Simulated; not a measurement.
```cif
data_SZn
_chemical_formula_sum 'Zn1 S1'
_space_group_name_H-M_alt 'P-6m2'
_space_group_IT_number 187
_space_group_name_Hall 'P -6 2'
_cell_length_a 3.55020
_cell_length_b 3.55020
_cell_length_c 3.18336
_cell_angle_alpha 90.000
_cell_angle_beta 90.000
_cell_angle_gamma 120.000
loop_
_atom_site_label
_atom_site_type_symbol
_atom_site_symmetry_multiplicity
_atom_site_Wyckoff_symbol
_atom_site_fract_x
_atom_site_fract_y
_atom_site_fract_z
_atom_site_occupancy
Zn1 Zn 1 a 0.00000 0.00000 0.00000 1
S1 S 1 f 0.66667 0.33333 0.50000 1
```

**Question.** Compute the powder pattern for Fe Kα radiation (λ = 1.93735 Å).

**Answer.** Simulated powder pattern, Fe Kα, λ = 1.93735 Å (kinematic, ideal powder, no thermal factors, no anomalous dispersion; the 30 strongest lines at most, above 1 %, up to 2θ = 90°):

```tsv
2θ (°)	I/Imax (%)	hkl
35.43	8.0	(0001)
36.73	60	(1 0 -1 0)
51.95	100	(1 0 -1 1)
66.15	31	(1 1 -2 0)
74.97	7.1	(0002)
77.34	6.1	(1 1 -2 1)
78.12	7.0	(2 0 -2 0)
86.52	11	(1 0 -1 2)
88.81	23	(2 0 -2 1)
```

Cell and atoms are relaxed ones (PBE, not spin-polarised, no dispersion term). The cell is a decorated prototype, which may or may not be a known phase. (spglib and pymatgen; tolerance 0.01 Å.)
